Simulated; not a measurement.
Input and output of a self-consistent single point for PbF2 (I4mm, 3 atoms in the cell) (unnamed code).

Level of theory: PBEsol, PAW files made with PBE (plane waves; the unnamed code).

The change in words: lattice scaled by 0.98; basis.ecutrho_ratio: default → 4. Reference geometry:
```yaml
crystal:
  lattice:
    - [0.00000, 2.95515, 2.95515]
    - [2.95515, 0.00000, 2.95515]
    - [2.95515, 2.95515, 0.00000]
  atoms:
    - { symbol: Pb, position: [0.00846, 0.00846, 0.99154] }
    - { symbol: F, position: [0.25000, 0.25000, 0.25000] }
    - { symbol: F, position: [0.75000, 0.75000, 0.75000] }
```

Reference input (self-consistent single point, DFT, PBEsol, plane waves, PAW files made with PBE): basis.ecutwfc = 420 eV; kpoints.mp_grid.grid = 7 7 7; hamiltonian.xc = pbesol; hamiltonian.pseudopotentials = {kind: paw} (the program's default PAW files); scf.occupations.method = fermi_dirac; scf.occupations.width = 0.02 eV. This run's input differs from it in these lines:

Input for the unnamed code:
```diff
@@ -2,5 +2,5 @@
   lattice:
-    - [0.00000000, 2.95515000, 2.95515000]
-    - [2.95515000, 0.00000000, 2.95515000]
-    - [2.95515000, 2.95515000, 0.00000000]
+    - [0.00000000, 2.89604700, 2.89604700]
+    - [2.89604700, 0.00000000, 2.89604700]
+    - [2.89604700, 2.89604700, 0.00000000]
   atoms:
@@ -11,2 +11,3 @@
   ecutwfc: 420.0
+  ecutrho_ratio: 4
 kpoints:
```

Output, abridged:

```
SCF iter   1: F=—  HF=-13360.302314 eV  |F-HF|=—  |Δ(HF+E_count)|=         —  Δρ=8.60e-2  dr2=2.92e0  ethr=3.10e-3  ⟨swp⟩=6.4  Hψ=3864  notcnv=0
all-band conjugate gradients solve this SCF's bands
preconditioner: auto → none
SCF iter   2: F=—  HF=-13359.660580 eV  |F-HF|=—  |Δ(HF+E_count)|=   6.42e-1  Δρ=5.50e-2  dr2=1.05e0  ethr=3.10e-3  ⟨swp⟩=3.0  Hψ=1919  notcnv=0
   [... lines left out ...]
SCF iter   5: F=—  HF=-13359.427607 eV  |F-HF|=—  |Δ(HF+E_count)|=   3.60e-3  Δρ=2.61e-4  dr2=2.19e-5  ethr=1.35e-5  ⟨swp⟩=3.0  Hψ=1200  notcnv=0
SCF iter   6: F=—  HF=-13359.427627 eV  |F-HF|=—  |Δ(HF+E_count)|=   1.99e-5  Δρ=8.97e-5  dr2=2.98e-6  ethr=7.82e-8  ⟨swp⟩=2.0  Hψ=1282  notcnv=0
SCF iter   7: F=—  HF=-13359.427627 eV  |F-HF|=—  |Δ(HF+E_count)|=   5.36e-7  Δρ=1.94e-5  dr2=1.84e-7  ethr=1.06e-8  ⟨swp⟩=2.4  Hψ=1307  notcnv=0
SCF iter   8: F=-13359.427627 eV  HF=-13359.427627 eV  |F-HF|=2.02e-9  |Δ(HF+E_count)|=   4.88e-8  Δρ=1.77e-6  dr2=1.30e-9  ethr=3.57e-10  ⟨swp⟩=5.7  Hψ=3434  notcnv=0
SCF 1 converged in 8 iterations: F = -13359.427627 eV  dr2 = 1.30e-9
Free energy (F): -13359.427627 eV
Internal energy: -13359.427627 eV  (E = F + TS)
E sigma→0 (E₀):  -13359.427627 eV
Fermi energy:    8.273640 eV
--- Forces (eV/Å), atoms counted from 1 ---
  atom   1  Pb    -0.00000000    -0.00000000    -0.11723388
  atom   2  F     -0.00000000     0.00000000     0.05860980
  atom   3  F      0.00000000    -0.00000000     0.05860980
--- Stress (GPa, compression-positive) ---
        4.821404       0.000000       0.000000
        0.000000       4.821404       0.000000
        0.000000       0.000000       4.829453
  P = ⅓ Tr σ = 4.8241 GPa (48.241 kbar)
  The stress holds the Pulay correction. Without it, at fixed plane waves, as pw.x and ABINIT print it: P = 4.5126 GPa
```

The run converged in 8 iterations. Against the reference run the free energy rises by 13.1 meV/atom, the pressure goes from -0.39 to 4.82 GPa, the largest force goes from 0.067 to 0.117 eV/Å and the gap on the mesh goes from 4.355 to 4.322 eV.

The starting cell has typed, rounded lattice constants, without a prior relaxation at this level. Its lattice was rescaled by up to half a per cent. One atom was moved a little off its site on purpose. For this run, on top of that: lattice scaled by 0.98. Spin-orbit coupling is off. The unnamed code's pressure includes its estimate of the finite-basis (Pulay) stress.
